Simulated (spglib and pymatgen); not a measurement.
# TiCl₃ in P-31m

Space group P-31m (No. 162); a = 6.1385 Å, b = 6.1385 Å, c = 6.3500 Å, α = 90.00°, β = 90.00°, γ = 120.00°

```csv
atom,site,symmetry,x,y,z
Ti,2c,3.2,0.3333,0.6667,0.0000
Cl,6k,..m,0.3569,0.3569,0.2219
```

What layers does a cut along (012) meet, and what is the surface unit cell?

Surface mesh 6.138 Å × 12.384 Å, angle 90.0°, area 76.02 Å². The stacking repeats (up to a lateral shift) every 2.726 Å. Layers (atoms within 0.1 Å grouped), per mesh:

| layer | height (Å) | atoms | gap to next (Å) |
|---|---|---|---|
| 1 | 0.00 | Cl | 0.31 |
| 2 | 0.31 | Cl | 0.37 |
| 3 | 0.67 | Ti | 0.30 |
| 4 | 0.97 | Cl | 0.31 |
| 5 | 1.28 | Cl | 0.30 |
| 6 | 1.58 | Ti | 0.37 |
| 7 | 1.95 | Cl | 0.31 |
| 8 | 2.25 | Cl | 0.47 |

Coordinates from mp-567354 of the Materials Project (computed, not measured). Analysis: spglib and pymatgen, 0.01 Å.
